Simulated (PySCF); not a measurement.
Gas-phase reaction: SiO(OH)2 + H2 = SiH + 3 OH

Computed with PySCF and rigid-rotor harmonic-oscillator thermochemistry at 1 bar. † marks an energy on the PBE0/def2-TZVP geometry and frequencies; other levels use their own. MP2 and CCSD(T) freeze the core. 6-31G* has spherical d functions here. Open shells (unrestricted): SiH (multiplicity 2), OH (multiplicity 2); the rest are closed-shell singlets. Spin-orbit splitting is ignored; it lowers the true energy and changes the entropy of SiH, OH. B3LYP is the form with VWN-RPA correlation. SiO(OH)2: computed as isolated molecules; such fragments, hydroxides, amides, oligomers or adducts are transient or little studied in the gas. MP2 isn't extrapolated to the basis-set limit. CCSD(T) isn't extrapolated to the basis-set limit. Warning, large T1 diagnostic: SiH (CCSD(T)/def2-TZVPP†).

| level | ΔH°(298 K), kJ |
|---|---|
| B3LYP/6-31G* | … |
| B3LYP/def2-TZVP† | 1234 |
| BLYP/def2-TZVP† | … |
| CCSD(T)/def2-TZVPP† | … |
| HF/6-31G* | 835 |
| MP2/def2-TZVPP† | 1365 |
| PBE0/def2-SVP† | 1191 |
| PBE0/def2-TZVP | 1238 |
| LDA/def2-TZVP† | … |
| ωB97X-V/def2-TZVP† | 1270 |

Question: What belongs in the gaps?

Answer: 
- B3LYP/6-31G*, ΔH°(298 K), kJ: 1198
- BLYP/def2-TZVP†, ΔH°(298 K), kJ: 1247
- CCSD(T)/def2-TZVPP†, ΔH°(298 K), kJ: 1249
- LDA/def2-TZVP†, ΔH°(298 K), kJ: 1497
